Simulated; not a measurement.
Species: chloro(trifluoro)silane, sum formula SiClF3, net charge 0, singlet state. SMILES: F[Si](F)(F)Cl
Geometry: optimised at B3LYP-D3(BJ)/def2-TZVP.

Property: vertical ionisation energy (to the doublet state of charge +1; each state is the SCF solution reached for its spin; the molecule has degenerate orbitals, so one determinant may break the symmetry), in eV. Cores are frozen in the correlated levels unless marked. Open shells are spin-unrestricted. No spin-orbit coupling. No relativistic terms. CBS(X,Y): correlation extrapolated as X^-3; Hartree-Fock from the larger set.

CCSD(T)/CBS(aug-cc-pV(T+d)Z,aug-cc-pV(Q+d)Z) gives 13.49 eV.

Question: Another calculation gave 13.33 eV. Which level was it?
A) PBE/def2-TZVPD
B) CAM-B3LYP/def2-TZVPD
C) r2SCAN/def2-TZVPD
D) PBE0/def2-TZVPD

Answer: B, CAM-B3LYP/def2-TZVPD. The others give 13.21 (PBE0), 12.78 (PBE), 13.04 (r2SCAN) eV.
